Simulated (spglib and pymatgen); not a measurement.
```
CELL_PARAMETERS angstrom
      0.00000     2.85427     2.85427
      2.85427     0.00000     2.85427
      2.85427     2.85427     0.00000
ATOMIC_POSITIONS crystal
  Li 0.00000 0.00000 0.00000
  Cu 0.25000 0.25000 0.25000
  Cu 0.75000 0.75000 0.75000
  Cu 0.50000 0.50000 0.50000
```

**Question.** Compute the reciprocal basis b1, b2, b3 (a_i·b_j = 2π δ_ij).

**Answer.** rows in 1/Å:
```
-1.1007   1.1007   1.1007
 1.1007  -1.1007   1.1007
 1.1007   1.1007  -1.1007
```

Zone volume 5.334 Å⁻³.

**Question.** How many irreducible k-points remain of a Γ-centred 14×14×14 mesh, with time reversal?

**Answer.** 104 of 2744.

Structure: Materials Project mp-974058, relaxed with DFT. (spglib and pymatgen; tolerance 0.01 Å.)
